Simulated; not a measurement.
# How fast states decay through LuAgTe2

Wanted: the complex bands of LuAgTe2 across its gap.

Program: an electronic-structure code. Level of theory: PBE DFT, plane waves, PAW files, in the first sound run; inputs show where later runs differ. Results are calculated unless marked as measured.

### Step 1. Starting point

It takes space group P3m1 (No. 156, trigonal). Conventional cell: a = 4.387 Å, b = 4.387 Å, c = 7.398 Å, α = 90.00°, β = 90.00°, γ = 120.00°. Lu has 6 Te at 2.99 to 3.09 Å nearest. Ag has 4 Te at 2.73 to 2.85 Å nearest. Nearest to Te lie 3 Ag at 2.85 Å and 3 Lu at 3.09 Å. Nearest to Te lie 1 Ag at 2.73 Å and 3 Lu at 2.99 Å. Farther neighbours and most contacts between anions are not listed.

Structure file:

```cif
data_structure
_symmetry_space_group_name_H-M 'P 1'
_symmetry_Int_Tables_number 1
_cell_length_a 4.3875
_cell_length_b 4.3875
_cell_length_c 7.3979
_cell_angle_alpha 90.000
_cell_angle_beta 90.000
_cell_angle_gamma 120.000
_cell_volume 123.33
loop_
_atom_site_label
_atom_site_type_symbol
_atom_site_fract_x
_atom_site_fract_y
_atom_site_fract_z
_atom_site_occupancy
Lu1 Lu 0.00000 0.00000 0.58811 1
Ag2 Ag 0.33333 0.66667 0.00420 1
Te3 Te 0.66667 0.33333 0.82716 1
Te4 Te 0.33333 0.66667 0.37293 1
```

### Step 2. The bulk crystal and its band edges

The energy window and the wavevectors of the next steps follow from the band edges, so these are searched first, off the mesh as well.

Contents of input.yaml:

```yaml
crystal:
  lattice:
    - [4.3874747677, 0.0, 0.0]
    - [-2.1937373838, 3.7996646073, 0.0]
    - [0.0, 0.0, 7.39787101]
  atoms:
    - { symbol: Lu, position: [0.0, 0.0, 0.5881085] }
    - { symbol: Ag, position: [0.3333333333, 0.6666666667, 0.00419995] }
    - { symbol: Te, position: [0.6666666667, 0.3333333333, 0.8271619] }
    - { symbol: Te, position: [0.3333333333, 0.6666666667, 0.37293064] }
kpoints:
  mp_grid: { grid: [6, 6, 3] }
  band_path: { path: [VBM, CBM], npoints: 30 }
scf:
  occupations: { method: fixed }
hamiltonian:
  xc: pbe
output:
  eigenvalues: true
```

The run is started by

```console
dft run input.yaml --threads 2 --pin off --max-ram 4096MiB --backend cpu --events-out ev --progress --plain --runs-dir out
```

Numbers of over 12 decimals in the logs are rounded to 6 here.

Log:

```text
Engine: dft, aarch64-unknown-linux-gnu
Pseudopotentials: kind: paw
Pseudopotential: Lu, paw, valence charge 25, recommended cutoff 420 eV (normal), Lu.paw
Pseudopotential: Ag, paw, valence charge 19, recommended cutoff 420 eV (normal), Ag.paw
Pseudopotential: Te, paw, valence charge 16, recommended cutoff 420 eV (normal), Te.paw
Functional definition: PBE
  parameter kappa = 0.804
  parameter beta = 0.066725
  exchange = pbe_x(kappa = kappa, mu = beta*pi^2/3)
  correlation = pbe_c(beta = beta)
Crystal: 4 atoms, lattice volume = 123.329 Å³
Basis set: ecut = 420 eV, 2419 PW (Γ)
Bands: 46, of which v1, the nominal top of the filled ones, is band 38 counted from 1 (37 counted from 0)
Symmetry: 6 space group operations
Space group: P3m1 (ITA 156), of the structure as read, at distance tolerance 5.0e-5 Å
k-points: 17 of 108 (time reversal used)
Non-local potential: Lu, projectors of the file, l = 0: 3, l = 1: 2, l = 2: 2, l = 3: 3
Non-local potential: Ag, projectors of the file, l = 0: 3, l = 1: 2, l = 2: 2, l = 3: 1
Non-local potential: Te, projectors of the file, l = 0: 2, l = 1: 2, l = 2: 2, l = 3: 2
PAW form: soft (Blöchl's): semilocal exchange-correlation on the pseudo side does not see the compensation charge
PAW one-centre angular grid: Lu, 590 points (default); XC on 64 Gauss nodes
PAW one-centre angular grid: Ag, 590 points (default); XC on 64 Gauss nodes
PAW one-centre angular grid: Te, 590 points (default); XC on 64 Gauss nodes
Initial density: superposition of atomic densities (neutral atoms: chi_scale 0, normalization atom), corrected by the library's trained network
Initial wavefunctions: pseudopotential atomic-orbital guess
Functional: x = pbe(κ = 0.804, μ = 0.219515), c = pbe(β = 0.066725)
SCF iter   1: F=—  HF=-36286.185612 eV  |F-HF|=—  |Δ(HF+E_count)|=         —  Δρ=1.21e-3  dr2=3.00e-3  ethr=1.77e-3  ⟨swp⟩=5.2  Hψ=2774  notcnv=0  defer=61
preconditioner: auto → Resta (q_TF=auto, 2.517 Å⁻¹)  ε∞=7.4  [insulator: Δε(μ)=1.085 eV  Ē_g=8.374 eV  n_scr=34 (ndim 8)  ℏωp=21.1 eV  f_vac=0.114  ε∞_Penn≈7.4]
SCF iter   2: F=—  HF=-36286.181391 eV  |F-HF|=—  |Δ(HF+E_count)|=   4.22e-3  Δρ=6.83e-4  dr2=8.37e-4  ethr=3.95e-6  ⟨swp⟩=3.0  Hψ=2213  notcnv=0  defer=101
SCF iter   3: F=—  HF=-36286.181504 eV  |F-HF|=—  |Δ(HF+E_count)|=   1.14e-4  Δρ=3.74e-4  dr2=2.08e-4  ethr=1.10e-6  ⟨swp⟩=2.0  Hψ=1413  notcnv=0  defer=101
SCF iter   4: F=—  HF=-36286.181392 eV  |F-HF|=—  |Δ(HF+E_count)|=   1.12e-4  Δρ=1.39e-4  dr2=4.30e-5  ethr=2.73e-7  ⟨swp⟩=3.0  Hψ=1713  notcnv=0  defer=101
SCF iter   5: F=—  HF=-36286.181400 eV  |F-HF|=—  |Δ(HF+E_count)|=   7.77e-6  Δρ=7.82e-5  dr2=1.07e-5  ethr=5.66e-8  ⟨swp⟩=2.0  Hψ=1359  notcnv=0  defer=87
SCF iter   6: F=—  HF=-36286.181404 eV  |F-HF|=—  |Δ(HF+E_count)|=   4.24e-6  Δρ=2.96e-5  dr2=1.72e-6  ethr=1.41e-8  ⟨swp⟩=2.0  Hψ=1308  notcnv=0  defer=87
SCF iter   7: F=—  HF=-36286.181405 eV  |F-HF|=—  |Δ(HF+E_count)|=   6.57e-7  Δρ=1.33e-5  dr2=3.31e-7  ethr=2.27e-9  ⟨swp⟩=2.0  Hψ=1389  notcnv=0  defer=88
SCF iter   8: F=-36286.181405 eV  HF=-36286.181405 eV  |F-HF|=3.56e-8  |Δ(HF+E_count)|=   4.06e-7  Δρ=4.20e-6  dr2=2.81e-8  ethr=1.32e-10  ⟨swp⟩=13.0  Hψ=4616  notcnv=0
SCF 1 converged in 8 iterations: F = -36286.181405 eV  dr2 = 2.81e-8
  greatest PAW one-centre occupation: 1.000 electrons in one spin orbital (limit 2), on the Ag atom at site 1 (counted from 0), in its partial waves of l = 0
NSCF: frozen V_eff on 34 k-points
NSCF: frozen V_eff on 34 k-points
[...]
SCF converged after 8 iterations
Free energy (F): -36286.181405 eV
Harris-Foulkes:  -36286.181405 eV  (|F-HF|=3.56e-8)
Internal energy: -36286.181405 eV  (E = F + TS)
E sigma→0 (E₀):  -36286.181405 eV
Fermi energy:    9.851191 eV
--- Per-component energies (eV) ---
  E_band       = -955.881033
  E_kinetic    = 1306.629827
  E_local      = -13647.277000  (includes V_loc(G=0)·N_el)
  E_nonlocal   = 38.504816
  E_hartree    = 6434.766321
  E_xc         = -651.199245
  E_vxc        = -700.924972  (∫ρ·V_xc dr)
  E_paw        = -20603.453115  (= ΣΔE_a)
  E_vpaw       = -822.340238  (= ΣTr[D̂ρ^β])
  E_aug_tail   = 0.000012  (compensation charges beyond the density's cutoff)
  E_ewald      = -9164.153021
  E_smearing   = -0.000000  (= −TS)
  E_closure    = -0.000000  (closes the sum)
  Σ components = -36286.181405   (vs F -36286.181405, Δ=0.00e0)
--- Band table (eV; the first three rows and the last of 17) ---
  k-point 0: bands = [... 34 lower, 7.9640, 9.6103, 9.8512, 9.8512, 11.4136, 11.7217, 11.8634, 11.8634, ... 4 higher]
  k-point 1: bands = [... 34 lower, 8.1330, 8.1694, 9.5752, 9.5752, 11.6635, 11.8212, 11.8212, 12.8542, ... 4 higher]
  k-point 2: bands = [... 34 lower, 8.0024, 8.4362, 9.3742, 9.6645, 11.5057, 11.7814, 12.3446, 12.9151, ... 4 higher]
  k-point 16: bands = [... 34 lower, 7.0228, 7.7485, 8.0806, 8.2574, 11.9508, 12.1212, 12.7220, 13.3732, ... 4 higher]
```

Elapsed: 97 s, on 2 threads of Arm Neoverse N1, shared host; peak memory 0.42 GiB; 3.2 min of CPU time.

In the SCF lines HF is the Harris–Foulkes energy and dr2 the Hartree energy of the density residual, in eV; the loop may stop once dr2 is under the threshold and the program's other checks hold. Hψ counts applications of the Hamiltonian.

This step gave:

```
free energy         : -36286.1814 eV
Fermi energy        : 9.851 eV
gap on the k-mesh   : 1.092 eV
gap on path         : 1.058 eV, by band count; negative where bands overlap
direct gap on path  : 1.562 eV
edge places on path : 0, 0.7998 1/A along the path
```

Electronic bands along the path, in eV, zero at the Fermi level (highest filled level under fixed occupations); v1 is the highest filled band, c1 the lowest empty one:

```
  point     v4     v3     v2     v1    c1    c2    c3    c4
    VBM  -1.89  -0.24   0.00   0.00  1.56  1.87  2.01  2.01
halfway  -2.14  -1.89  -0.58  -0.43  1.51  2.16  2.69  3.17
    CBM  -2.10  -2.01  -1.10  -1.04  1.06  1.92  3.09  3.22
```

The searched edges give 1.06 eV, under the 1.09 eV of the mesh, which misses an edge.

### Step 3. Complex bands

This step: PBE DFT, plane waves, PAW files; complex bands by layer matching along the plane's normal.

The same crystal is laid in a cell whose first two vectors span the (001) plane (indices of the standard conventional cell, whose axes can be ordered otherwise than in the bulk input). At fixed energy and wavevector in the plane the solver finds all kz, real and complex. A few wavevectors are listed, (0, 0), (0.4401, 0) and (0.5, 0) in units of the plane's reciprocal vectors; the slowest state needn't be among them.

Contents of input.yaml:

```yaml
crystal:
  lattice:
    - [4.3874747677, 0.0, 0.0]
    - [2.1937373838, 3.7996646073, 0.0]
    - [0.0, 0.0, 7.39787101]
  atoms:
    - { symbol: Lu, position: [0.0, 0.0, 0.5881085] }
    - { symbol: Ag, position: [0.6666666667, 0.6666666667, 0.00419995] }
    - { symbol: Te, position: [0.3333333333, 0.3333333333, 0.8271619] }
    - { symbol: Te, position: [0.6666666667, 0.6666666667, 0.37293064] }
kpoints:
  mp_grid: { grid: [6, 6, 3] }
scf:
  occupations: { method: fixed }
hamiltonian:
  xc: pbe
output:
  eigenvalues: true
  transmission:
    leads: [[0, 0]]
    kpoints: [[0.0, 0.0], [0.4401, 0.0], [0.5, 0.0]]
    e_range: [-1.0, 2.06]
    de: 0.06
```

Log:

```text
[...]
Crystal: 4 atoms, lattice volume = 123.329 Å³
Basis set: ecut = 420 eV, 2419 PW (Γ)
Bands: 46, of which v1, the nominal top of the filled ones, is band 38 counted from 1 (37 counted from 0)
Symmetry: 6 space group operations
[...]
k-points: 17 of 108 (time reversal used)
[...]
SCF iter   1: F=—  HF=-36286.185608 eV  |F-HF|=—  |Δ(HF+E_count)|=         —  Δρ=1.21e-3  dr2=3.00e-3  ethr=1.77e-3  ⟨swp⟩=5.2  Hψ=2774  notcnv=0  defer=61
[...]
SCF iter   8: F=-36286.181405 eV  HF=-36286.181405 eV  |F-HF|=3.56e-8  |Δ(HF+E_count)|=   4.06e-7  Δρ=4.20e-6  dr2=2.81e-8  ethr=1.32e-10  ⟨swp⟩=12.9  Hψ=4612  notcnv=0
SCF 1 converged in 8 iterations: F = -36286.181405 eV  dr2 = 2.81e-8
[...]
transmission: 12 of 36 steps passed
transmission: 24 of 36 steps passed
transmission: 36 of 36 steps passed
SCF converged after 8 iterations
Free energy (F): -36286.181405 eV
[...]
Internal energy: -36286.181405 eV  (E = F + TS)
E sigma→0 (E₀):  -36286.181405 eV
Fermi energy:    9.851191 eV
[...]
--- Band table (eV; the first three rows and the last of 17) ---
  k-point 0: bands = [... 34 lower, 7.9640, 9.6103, 9.8512, 9.8512, 11.4136, 11.7217, 11.8634, 11.8634, ... 4 higher]
  k-point 1: bands = [... 34 lower, 8.1330, 8.1694, 9.5752, 9.5752, 11.6635, 11.8212, 11.8212, 12.8542, ... 4 higher]
  k-point 2: bands = [... 34 lower, 8.0024, 8.4362, 9.3742, 9.6645, 11.5057, 11.7814, 12.3446, 12.9151, ... 4 higher]
  k-point 16: bands = [... 34 lower, 7.0228, 7.7485, 8.0806, 8.2574, 11.9508, 12.1212, 12.7220, 13.3732, ... 4 higher]
--- Transmission ---
  basis      : 151 plane waves across, 12 finite elements along
  points     : 3, as listed
  energies   : 52 from -1.000000 to 2.060000 eV about the Fermi level, 0.060000 eV apart; the leads are filled to 0.546004 eV, and channels, transmission and decay are at 0.560000 eV
  crystal 0  : Te2Lu1Ag1, at the sites [0, 0], period 7.3979 Å: whole cells are its period
    offset         : up to 0.0000 Å between an atom of the period and one for which it stands
    channels       : 0.000000e0 a spin
    conductance    : none, the energies end too early or step too widely for 300 K: set another output.transmission.e_range or a lower de, or, where they end at an eighth of basis.ecutwfc, a higher one
    slowest decay  : 0.1127 /Å at (0.0000, 0.0000)
```

Elapsed: 66 s, on 2 threads; peak memory 0.52 GiB; 95 s of CPU time.

Numbers from this step:

```yaml
level_to_which_the_leads_are_filled: 0.5460 eV from the Fermi level
decay_constant_at_the_filling_level_zone_centre: 0.1127 Å⁻¹
decay_constant_at_the_filling_level_slowest_listed_point: 0.1127 Å⁻¹
```

K parallel (0, 0); values up to 1.5 1/Å, a degenerate pair printed once or twice; energies at which all values exceed this have no row. The Im kz of the slowest decaying states by energy, zero at the highest filled level on the SCF mesh:

```
energy (eV)  decay 1 (Å⁻¹)  decay 2 (Å⁻¹)  decay 3 (Å⁻¹)  decay 4 (Å⁻¹)
      -1.00          0.230          0.899          0.925          0.983
      -0.82          0.216          0.879          0.915          0.980
      -0.70          0.197          0.865          0.909          0.977
      -0.52          0.144          0.843          0.899          0.973
      -0.40         0.0608          0.828          0.892          0.970
      -0.22         0.0243          0.806          0.881          0.965
      -0.10         0.0608          0.790          0.874          0.961
       0.02         0.0642         0.0796          0.773          0.866
       0.08         0.0866          0.125          0.765          0.862
       0.20         0.0973          0.190          0.748          0.854
       0.38          0.108          0.248          0.721          0.842
       0.56          0.113          0.287          0.692          0.828
       0.68          0.114          0.308          0.671          0.819
       0.86          0.111          0.333          0.637          0.804
       0.98          0.107          0.347          0.613          0.793
       1.16         0.0969          0.366          0.570          0.776
       1.28         0.0857          0.378          0.537          0.764
       1.46         0.0567          0.400          0.473          0.744
       1.58          0.413          0.423          0.729           1.28
       1.76          0.221          0.514          0.704          0.725
       1.88          0.246          0.386          0.666          0.684
       2.06          0.185          0.423          0.647          0.743
```

K parallel (0, 0). The Re kz of states that move upwards by energy, zero at the highest filled level on the SCF mesh:

```
energy (eV)  channel 1 (Å⁻¹)  channel 2 (Å⁻¹)  channel 3 (Å⁻¹)
      -1.00           -0.178                -                -
      -0.88           -0.159                -                -
      -0.76           -0.139                -                -
      -0.70           -0.129                -                -
      -0.58           -0.108                -                -
      -0.46          -0.0840                -                -
      -0.34           -0.342           -0.342          -0.0547
      -0.28           -0.286           -0.286          -0.0337
      -0.16           -0.197           -0.197                -
      -0.04          -0.0927          -0.0927                -
       0.02                -                -                -
       0.08                -                -                -
       0.14                -                -                -
       0.26                -                -                -
       0.38                -                -                -
       0.50                -                -                -
       0.56                -                -                -
       0.68                -                -                -
       0.80                -                -                -
       0.92                -                -                -
       0.98                -                -                -
       1.10                -                -                -
       1.22                -                -                -
       1.34                -                -                -
       1.40                -                -                -
       1.52                -                -                -
       1.64           0.0579                -                -
       1.76            0.136                -                -
       1.82            0.330                -                -
       1.94           0.0741                -                -
       2.06            0.109                -                -
```

K parallel (0.4401, 0); values up to 1.5 1/Å, a degenerate pair printed once or twice; energies at which all values exceed this have no row. Table of Im kz of the slowest decaying states by energy, zero at the highest filled level on the SCF mesh:

```
energy (eV)  decay 1 (Å⁻¹)  decay 2 (Å⁻¹)  decay 3 (Å⁻¹)  decay 4 (Å⁻¹)
      -1.00         0.0847          0.103          0.306          0.763
      -0.88          0.123          0.196          0.318          0.761
      -0.76          0.148          0.251          0.328          0.759
      -0.64          0.166          0.292          0.336          0.757
      -0.52          0.181          0.323          0.343          0.756
      -0.40          0.192          0.348          0.349          0.756
      -0.28          0.200          0.352          0.370          0.757
      -0.16          0.207          0.355          0.388          0.759
      -0.04          0.211          0.357          0.403          0.765
       0.02          0.213          0.358          0.409          0.769
       0.08          0.214          0.358          0.415          0.775
       0.20          0.216          0.358          0.426          0.795
       0.32          0.216          0.356          0.434          0.841
       0.44          0.214          0.352          0.441          0.868
       0.62          0.207          0.344          0.449          0.801
       0.74          0.199          0.335          0.453          0.749
       0.86          0.184          0.322          0.456          0.678
       0.98          0.145          0.302          0.457          0.585
       1.10          0.262          0.458          0.500          0.901
       1.22          0.167          0.219          0.457          0.485
       1.34          0.196          0.248          0.455          0.486
       1.46          0.176          0.272          0.453          0.487
       1.58          0.155          0.279          0.449          0.486
       1.70          0.128          0.277          0.445          0.484
       1.82         0.0894          0.269          0.439          0.481
       1.94          0.256          0.433          0.477          0.893
       2.06          0.241          0.425          0.473          0.883
```

K parallel (0.5, 0); values up to 1.5 1/Å, a degenerate pair printed once or twice; energies at which all values exceed this have no row. Table of Im kz of the slowest decaying states by energy, zero at the highest filled level on the SCF mesh:

```
energy (eV)  decay 1 (Å⁻¹)  decay 2 (Å⁻¹)  decay 3 (Å⁻¹)  decay 4 (Å⁻¹)
      -1.00          0.110          0.125          0.309          0.745
      -0.88          0.144          0.209          0.318          0.742
      -0.76          0.168          0.262          0.326          0.739
      -0.64          0.186          0.301          0.333          0.737
      -0.52          0.201          0.332          0.338          0.735
      -0.40          0.212          0.343          0.357          0.734
      -0.28          0.221          0.347          0.378          0.734
      -0.16          0.228          0.350          0.395          0.735
      -0.04          0.232          0.352          0.410          0.739
       0.02          0.234          0.353          0.416          0.743
       0.08          0.235          0.354          0.422          0.747
       0.20          0.236          0.355          0.433          0.764
       0.32          0.235          0.355          0.441          0.804
       0.44          0.232          0.356          0.448          0.850
       0.62          0.222          0.358          0.456          0.805
       0.74          0.210          0.360          0.460          0.771
       0.86          0.190          0.365          0.462          0.687
       0.98          0.150          0.374          0.464          0.495
       1.10          0.235          0.393          0.464          0.887
       1.22          0.237          0.421          0.463          0.900
       1.34          0.243          0.447          0.462          0.906
       1.46          0.234          0.459          0.463          0.906
       1.58          0.220          0.455          0.471          0.904
       1.70          0.200          0.451          0.475          0.899
       1.82          0.145          0.200          0.445          0.476
       1.94          0.213          0.438          0.475          0.882
       2.06          0.213          0.431          0.471          0.871
```

At the listed wavevectors the last open channel is at -0.04 eV and the next at +1.10 eV on the grid. At +0.56 eV, the grid energy nearest the filling level (the middle of the gap on the SCF mesh), the slowest state at the listed wavevectors decays with κ = 0.113 Å⁻¹, its amplitude falling by e over 8.9 Å. Through 1 nm of this crystal that state's transmission falls by exp(−2 × 0.113 Å⁻¹ × 10 Å) = 0.10.

(Part 1 of 3 ends here.)

[Logs are printed without paths, hosts, clocks, repeated set-up lines and the standing remarks that a program may print on its own settings, such as how far it seeks lower states.]

[Hosts, paths, dates, database ids (printed as entryN), source tags and the programs' standing remarks are cut or masked in the printed files.]
